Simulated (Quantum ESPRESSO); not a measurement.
## Input and output of a self-consistent single point for HfO₂ (Fm-3m, 3 atoms in the cell) (Quantum ESPRESSO)

Method of the run: PBE, PseudoDojo standard norm-conserving (PBE) pseudopotentials (plane waves; Quantum ESPRESSO 7.5).

This input was run:

```fortran
&CONTROL
    calculation = 'scf',
    prefix = 'hfo2',
    outdir = './tmp/',
    pseudo_dir = './',
    tprnfor = .true.,
    tstress = .true.,
/
&SYSTEM
    ibrav = 0,
    nat = 3,
    ntyp = 2,
    ecutwfc = 85,
    occupations = 'smearing',
    smearing = 'fd',
    degauss = 0.00147,
/
&ELECTRONS
    conv_thr = 1e-10,
    mixing_beta = 0.3,
/
ATOMIC_SPECIES
Hf   178.4900  Hf.upf
O     15.9990  O.upf
CELL_PARAMETERS {bohr}
   0.0000000000     4.7855046435     4.7855046435
   4.7855046435     0.0000000000     4.7855046435
   4.7855046435     4.7855046435     0.0000000000
ATOMIC_POSITIONS {crystal}
Hf    0.0000000000    0.0000000000    0.0000000000
O     0.2500000000    0.2500000000    0.2500000000
O     0.7500000000    0.7500000000    0.7500000000
K_POINTS {automatic}
8 8 8  0 0 0
```

The program printed (abridged):

```
     Message from routine setup:
     using ibrav=0 with symmetry is DISCOURAGED, use correct ibrav instead
     G-vector sticks info
     --------------------
     sticks:   dense  smooth     PW     G-vecs:    dense   smooth      PW
     Sum        1069    1069    313                23289    23289    3719

     bravais-lattice index     =            0
     lattice parameter (alat)  =       6.7677  a.u.
     unit-cell volume          =     219.1862 (a.u.)^3
     number of atoms/cell      =            3
     number of atomic types    =            2
     number of electrons       =        24.00
     number of Kohn-Sham states=           16
     kinetic-energy cutoff     =      85.0000  Ry
     charge density cutoff     =     340.0000  Ry
     scf convergence threshold =      1.0E-10
     mixing beta               =       0.3000
     number of iterations used =            8  plain     mixing
     Exchange-correlation= PBE
                           (   1   4   3   4   0   0   0)

     crystal axes: (cart. coord. in units of alat)
               a(1) = (   0.000000   0.707107   0.707107 )
               a(2) = (   0.707107   0.000000   0.707107 )
               a(3) = (   0.707107   0.707107   0.000000 )

     reciprocal axes: (cart. coord. in units 2 pi/alat)
               b(1) = ( -0.707107  0.707107  0.707107 )
               b(2) = (  0.707107 -0.707107  0.707107 )
               b(3) = (  0.707107  0.707107 -0.707107 )

     ./Hf.upf
     Pseudo is Norm-conserving + core correction, Zval = 12.0
     Using radial grid of 1656 points,  8 beta functions with:

     ./O.upf
     Pseudo is Norm-conserving + core correction, Zval =  6.0
     Using radial grid of  936 points,  5 beta functions with:

     atomic species   valence    mass     pseudopotential
     Hf               12.00   178.49000     Hf( 1.00)
     O                 6.00    15.99900     O ( 1.00)

     48 Sym. Ops., with inversion, found

   Cartesian axes

     site n.     atom                  positions (alat units)
         1        Hf     tau(   1) = (   0.0000000   0.0000000   0.0000000  )
         2        O      tau(   2) = (   0.3535534   0.3535534   0.3535534  )
         3        O      tau(   3) = (   1.0606602   1.0606602   1.0606602  )

     number of k points=    29  Fermi-Dirac smearing, width (Ry)=  0.0015
                       cart. coord. in units 2pi/alat
        k(    1) = (   0.0000000   0.0000000   0.0000000), wk =   0.0039062
        k(    2) = (   0.0883883   0.0883883  -0.0883883), wk =   0.0312500
        k(    3) = (   0.1767767   0.1767767  -0.1767767), wk =   0.0312500
   [... 26 lines left out ...]

     Dense  grid:    23289 G-vectors     FFT dimensions: (  40,  40,  40)

     Initial potential from superposition of free atoms

     starting charge      23.9981, renormalised to      24.0000

     Self-consistent Calculation

     iteration #  1     ecut=    85.00 Ry     beta= 0.30
     Davidson diagonalization with overlap
     ethr =  1.00E-02,  avg # of iterations =  2.4

     total energy              =    -179.25606738 Ry
     estimated scf accuracy    <       1.06714988 Ry

     iteration #  2     ecut=    85.00 Ry     beta= 0.30
     Davidson diagonalization with overlap
     ethr =  4.45E-03,  avg # of iterations =  2.0

     total energy              =    -179.39397561 Ry
     estimated scf accuracy    <       0.05727527 Ry

     iteration #  3     ecut=    85.00 Ry     beta= 0.30
     Davidson diagonalization with overlap
     ethr =  2.39E-04,  avg # of iterations =  4.3

     total energy              =    -179.40724031 Ry
     estimated scf accuracy    <       0.01690642 Ry

   [... 18 blocks of this kind left out ...]

     iteration # 22     ecut=    85.00 Ry     beta= 0.30
     Davidson diagonalization with overlap
     ethr =  9.31E-13,  avg # of iterations =  3.6

     total energy              =    -179.41041518 Ry
     estimated scf accuracy    <          1.9E-09 Ry

     iteration # 23     ecut=    85.00 Ry     beta= 0.30
     Davidson diagonalization with overlap
     ethr =  9.31E-13,  avg # of iterations =  4.7

     End of self-consistent calculation

          k = 0.0000 0.0000 0.0000 (  2891 PWs)   bands (ev):

   -48.6896 -17.1678 -17.1678 -17.1678  -6.2578  -3.1807   7.0688   7.0688
     7.0688  11.8132  11.8132  11.8132  16.3711  16.3711  18.3157  22.9060

          k = 0.0884 0.0884-0.0884 (  2860 PWs)   bands (ev):

   -48.6875 -17.2365 -17.1752 -17.1752  -6.0484  -3.3576   7.2203   7.2203
     7.4896  11.3586  11.5308  11.5308  16.6571  16.6571  18.9184  22.2144

   [... 27 blocks of this kind left out ...]

     the Fermi energy is    14.1066 ev

!    total energy              =    -179.41041518 Ry
     estimated scf accuracy    <          2.3E-12 Ry
     smearing contrib. (-TS)   =       0.00000000 Ry
     internal energy E=F+TS    =    -179.41041518 Ry

     The total energy is F=E-TS. E is the sum of the following terms:
     one-electron contribution =     -25.78783739 Ry
     hartree contribution      =      27.64069658 Ry
     xc contribution           =     -45.46270244 Ry
     ewald contribution        =    -135.80057193 Ry

     convergence has been achieved in  23 iterations

     Forces acting on atoms (cartesian axes, Ry/au):

     atom    1 type  1   force =     0.00000000    0.00000000    0.00000000
   [... zero for the other atoms too ...]

     Total force =     0.000000     Total SCF correction =     0.000000

          total   stress  (Ry/bohr**3)                   (kbar)     P=       23.66
   0.00016081  -0.00000000  -0.00000000           23.66       -0.00       -0.00
  -0.00000000   0.00016081  -0.00000000           -0.00       23.66       -0.00
  -0.00000000  -0.00000000   0.00016081           -0.00       -0.00       23.66

   JOB DONE.
```

The run converged in 23 iterations.

The starting cell has typed, rounded lattice constants, without a prior relaxation at this level. Its lattice was rescaled by up to half a per cent.

Cost on one core of a shared machine: roughly 30 s.
